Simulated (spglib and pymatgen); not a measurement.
Space group P-1 (No. 2); a = 6.056 Å, b = 7.168 Å, c = 7.285 Å, α = 62.40°, β = 81.82°, γ = 65.04°

```tsv
atom	site	symmetry	x	y	z
Na	2i	1	0.6741	0.1452	0.5185
H	2i	1	0.5959	0.1222	0.1551
H	2i	1	0.2119	0.1245	0.7138
H	2i	1	0.9560	0.2516	0.1491
H	2i	1	0.0344	0.3420	0.2764
I	2i	1	0.2341	0.6255	0.2200
O	2i	1	0.3737	0.0116	0.7065
O	2i	1	0.0061	0.7843	0.7081
```

Question: Do the factor-group analysis of the Γ-point phonons.

Answer: Point group -1, 16 atoms in the primitive cell, 48 modes. Γ = 24Ag + 24Au. Acoustic: 3Au. IR active: 21Au. Raman active: 24Ag. Silent: none. (Labels as in phonopy's character tables, standard setting.)

Structure: Materials Project mp-696512, relaxed with DFT. By spglib and pymatgen, symprec 0.01 Å.
